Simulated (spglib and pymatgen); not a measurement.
# Be₃N₂: one structure

The cell below is in an arbitrary setting: basis, origin, orientation and order of atoms are not standard.

```xyz
40
Lattice="8.1275 0.0000 -8.1275 -4.0637 4.0637 -4.0637 0.0000 0.0000 8.1275" Properties=species:S:1:pos:R:3 pbc="T T T"
Be     4.4008     3.0325    -4.2017
Be     2.5365     0.9046    -0.1380
Be     0.3370     0.9046     3.9258
Be     2.5007     1.1203    -4.4532
Be     6.5645     1.1203    -6.3175
Be     4.6522     3.0683    -6.3532
Be    -1.5273     3.0325    -0.1380
Be     6.3488     0.8688    -0.3537
Be     2.2850     0.8688    -2.2895
Be     6.6002     0.9046    -2.5052
Be     0.5885     3.0683    -4.4174
Be     4.4008     0.9046     1.5586
Be    -1.5630     2.8168     3.6743
Be     2.5365     3.0325    -2.5052
Be    -1.7787     3.0683    -2.2895
Be     0.5885     0.8688     1.7743
Be     0.3728     2.8168    -2.2537
Be     0.3728     1.1203    -0.3894
Be     2.5007     2.8168    -6.3175
Be     2.2850     3.0683    -0.3537
Be     4.6522     0.8688    -4.4174
Be     4.4365     1.1203    -2.2537
Be     4.4365     2.8168    -8.5169
Be     0.3370     3.0325     1.5586
N     -2.6270     4.0004    -5.2127
N      5.5005     1.9685    -3.3534
N      5.5005     1.9685    -7.4172
N      1.4367     4.0004    -1.4942
N      3.6412     1.9685    -5.3853
N      1.4367     4.0004    -5.5580
N     -0.7678     1.9685    -1.3216
N      3.2960     1.9685    -1.3216
N      3.4686     3.8278    -7.4172
N     -2.6270     4.0004    -1.1489
N      1.4367     1.9685     0.7103
N      1.4367     1.9685    -3.3534
N     -0.5951     3.8278    -3.3534
N     -0.4225     1.9685     2.7422
N      7.5324     0.1093    -7.4172
N      3.4686     0.1093    -3.3535
```

### Question
Find the space group, the conventional cell and the occupied Wyckoff positions.

### Answer
Cubic, point group m-3, Pearson symbol cI80, anti-bixbyite structure; the primitive cell holds 40 atoms. Sites, in one of the equivalent choices of origin:

Space group Ia-3 (No. 206); a = b = c = 8.128 Å, α = β = γ = 90.00°

| atom | site | symmetry | x | y | z |
|---|---|---|---|---|---|
| Be | 48e | 1 | 0.1044 | 0.3647 | 0.1309 |
| N | 24d | 2.. | 0.0000 | 0.2500 | 0.2712 |
| N | 8a | .-3. | 0.0000 | 0.0000 | 0.0000 |

The structure is the DFT-relaxed one (GGA, GGA+U or r2SCAN) of Materials Project entry mp-18337. Analysis: spglib and pymatgen, 0.01 Å.
